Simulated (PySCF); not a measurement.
A structure optimised at B3LYP-D3(BJ)/def2-SVP, used in a PySCF frequency run:

```xyz
7

B     -0.5273     1.2219     0.0000
H     -1.7200     1.3814     0.0000
N      0.0482    -0.0929     0.0000
C      0.0247    -1.2965     0.0000
O      0.0759    -2.4645     0.0000
O      0.2577     2.3182     0.0000
H      1.2028     2.1094     0.0000
```
Charge 0, spin multiplicity 1.

Task: Write its SMILES, formula and point group.

Result: O=C=NBO, CH2BNO2, Cs

Task: What are its rotational constants (standard atomic weights)?

Result: 58.504, 2.2369, 2.1546 GHz
